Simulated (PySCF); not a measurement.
ReO2F, SMILES [O]=[Re](=[O])[F] (connectivity only; charge and spin as stated), neutral, multiplicity 3. Atoms are numbered in the order given.

```xyz
4

Re     0.0000     0.0000    -0.0396
O      0.0000     1.4965    -0.8569
O      0.0000    -1.4965    -0.8569
F      0.0000     0.0000     1.8537
```
Charge 0, spin multiplicity 3.

Geometry optimised at B3LYP-D3(BJ)/def2-TZVP. The multiplicity is an assumed one; other spin states were not compared. The def2 effective core potentials stand for the cores of Re; spin–orbit coupling is left out.

Level of theory: r2SCAN/def2-TZVPD (PySCF).

- total energy = -328.71697 hartree
- point group = C2v
- α spin, highest occupied and lowest empty level = -6.39 and -4.45 eV
- β spin, highest occupied and lowest empty level = -8.81 and -5.21 eV
- dipole moment = 0.081 e·Å
- quadrupole, principal values (traceless, Buckingham form, about the centre of nuclear charge) = -4.16, -3.91, 8.08 D·Å
- mean static polarisability = 42.9 bohr³ (6.36 Å³)
- polarisability, principal values = 34.2, 42.6, 52.0 bohr³
- ⟨S²⟩ = 2.013 (pure state 2.00)
